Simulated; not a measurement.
Unnamed-code run on LiCl (Fm-3m, 2 atoms in the cell): self-consistent single point

Computed with HSE06, default PAW files made with PBE (plane waves; the unnamed code).

The input file:

Input for the unnamed code:
```yaml
crystal:
  lattice:
    - [0.00000000, 2.51644500, 2.51644500]
    - [2.51644500, 0.00000000, 2.51644500]
    - [2.51644500, 2.51644500, 0.00000000]
  atoms:
    - { symbol: Li, position: [0.00000000, 0.00000000, 0.00000000] }
    - { symbol: Cl, position: [0.50000000, 0.50000000, 0.50000000] }
basis:
  ecutwfc: 420.0 eV
kpoints:
  mp_grid: { grid: [9, 9, 9] }
hamiltonian:
  xc: hse06
  pseudopotentials: { kind: paw }
scf:
  occupations: { method: fixed }
output:
  forces: true
  eigenvalues: true
  stress: true
```

Output, abridged:

```
WARN output.stress: scf.convergence.dr2_threshold = 1e-7 eV (the SCF's general default) is looser than the 2e-10 eV advised for a printed stress (1e-10 eV for …
WARN output.stress: scf.exx.energy_threshold = 1e-6 eV is looser than the 2e-8 eV advised for a stress under a hybrid functional (1e-8 eV for each atom of the …
WARN dft: RAYON_NUM_THREADS=1 ignored (pool sized by the plan → 1); use --threads N
Pseudopotentials: kind: paw
Pseudopotential: Li, paw, valence charge 3
Pseudopotential: Cl, paw, valence charge 7
davidson cushion auto → on  (no smearing: the cushion is to keep the highest requested band from converging to the state above it …
Crystal: 2 atoms, lattice volume = 31.871 Å³
Basis set: ecut = 420 eV, 609 PW (Γ), exchange–correlation on 48×48×48 points (8 copies of the dense FFT grid, shifted against one another)
Bands: 9, of which v1, the nominal top of the filled ones, is band 5 counted from 1 (4 counted from 0)
Symmetry: 48 space group operations
Space group: Fm-3m (ITA 225), of the structure as read, at distance tolerance 3.2e-5 Å
k-points: 35 of 729
PAW frozen core: Cl, regenerated for the run's functional, and the local potential with it
Initial density: superposition of atomic densities (neutral atoms: chi_scale 0, normalization atom), corrected by the library's trained network
Initial wavefunctions: pseudopotential atomic-orbital guess
Eigensolver: davidson
Functional: x = pbe(κ = 0.804, μ = 0.2195149727645171), c = pbe(β = 0.06672455060314922), warm-up for x = pbe(κ = 0.804, μ = 0.2195149727645171) + 0.25 (exact − pbe) at short range (hse, ω = 0.20786987370883472 Å⁻¹), c = pbe(β = [...]
   [... inner SCF lines left out ...]
SCF 1 stopped early in 2 iterations: F = -1287.815031 eV  dr2 = 3.02e-6
Functional: x = pbe(κ = 0.804, μ = 0.2195149727645171) + 0.25 (exact − pbe) at short range (hse, ω = 0.20786987370883472 Å⁻¹), c = pbe(β = 0.06672455060314922); HSE06 as pw.x's `hse` composes it (authors' and Libxc's form: `xc: wpbeh`)
Exchange kernel: α = 0.2500, screened, ω = 0.2079 Å⁻¹, Wigner–Seitz truncation, v(0) = 1046.9311 eV·Å³, q-mesh 9×9×9, nearest image of the exchange supercell L = 32.03 Å, pair-density grid 15×15×15, without the augmentation charges, whose exchange [...]
SCF 2 stopped early in 5 iterations: F = -1288.681035 eV  dr2 = 9.06e-7
hybrid outer 1: dexx = +1.192e-3 eV, tail = 4.12e-6 eV
Exchange kernel: α = 0.2500, screened, ω = 0.2079 Å⁻¹, Wigner–Seitz truncation, v(0) = 1046.9311 eV·Å³, q-mesh 9×9×9, nearest image of the exchange supercell L = 32.03 Å, pair-density grid 15×15×15, without the augmentation charges, whose exchange [...]
SCF 3 converged in 3 iterations: F = -1288.681056 eV  dr2 = 5.84e-9
hybrid outer 2: dexx = +9.062e-8 eV, tail = 1.27e-8 eV, Δε = 6.92e-4 eV (about 4.49e-5 eV left of the loop's levels)
hybrid SCF converged: 2 outer / 8 inner (+2 warm-up), last move |dexx| = 9.06e-8 eV, tail = 1.27e-8 eV
Stability not checked (fock_operator)
Free energy (F): -1288.681056 eV
Frozen-core exchange: fock
Harris-Foulkes:  -1288.681056 eV  (|F-HF|=4.16e-9)
Internal energy: -1288.681056 eV  (E = F + TS)
E sigma→0 (E₀):  -1288.681056 eV
Fermi energy:    1.255898 eV
--- Per-component energies (eV) ---
  E_band       = -117.104090
  E_kinetic    = 184.450804
  E_local      = -312.828519  (includes V_loc(G=0)·N_el)
  E_nonlocal   = -4.833266
  E_hartree    = 90.786423
  E_xc         = -95.764404
  E_vxc        = -109.770379  (∫ρ·V_xc dr)
  E_exx        = -26.910978  (= α·E_x^exact, valence–valence)
  E_paw        = -677.579468  (= ΣΔE_a)
  E_vpaw       = -1.872821  (= ΣTr[D̂ρ^β])
  E_aug_tail   = 0.000108  (compensation charges beyond the density's cutoff)
  E_ewald      = -445.890607
  E_core_change = -0.111150  (= ΣΔE_core)
  E_smearing   = -0.000000  (= −TS)
  E_closure    = -0.000000  (closes the sum)
  Σ components = -1288.681056   (vs F -1288.681056, Δ=2.27e-13)
--- Forces (eV/Å), atoms counted from 1 ---
  atom   1  Li     0.00000000    -0.00000000    -0.00000000
  atom   2  Cl     0.00000000    -0.00000000    -0.00000000
  max |Σ_I F_I| component: 6.33e-30 eV/Å
--- Stress (GPa, compression-positive) ---
        1.815960       0.000000       0.000000
        0.000000       1.815960      -0.000000
        0.000000      -0.000000       1.815960
  P = ⅓ Tr σ = 1.8160 GPa (18.160 kbar)
  The stress holds the Pulay correction. Without it, at fixed plane waves, as pw.x and ABINIT print it: P = 1.8124 GPa
--- Band table (eV; the first three rows and the last of 35) ---
  k-point 0: bands = ["-44.9158", "-13.6292", "1.2559", "1.2559", "1.2559", "9.3416", "14.6684", "14.6684", "14.6684"]
  k-point 1: bands = ["-44.9153", "-13.5551", "0.7688", "1.2160", "1.2160", "9.7398", "14.0228", "14.6966", "14.6966"]
  k-point 2: bands = ["-44.9141", "-13.3582", "-0.2974", "1.1195", "1.1195", "10.1426", "13.7929", "13.7929", "13.8234"]
  k-point 34: bands = ["-44.9102", "-12.6417", "-1.4124", "-1.0190", "0.0876", "12.2897", "12.7824", "12.9376", "14.3169"]
```

The run converged, with 10 iterations in all over 3 SCF loops.

The starting cell comes from a database of computed structures (which also holds hypothetical and non-ambient phases and stackings), without a prior relaxation at this level. Its lattice was rescaled by a random factor within 2.5 % of one. The unnamed code's pressure includes its estimate of the finite-basis (Pulay) stress.

Cost on one core of a shared machine: roughly 70 s.
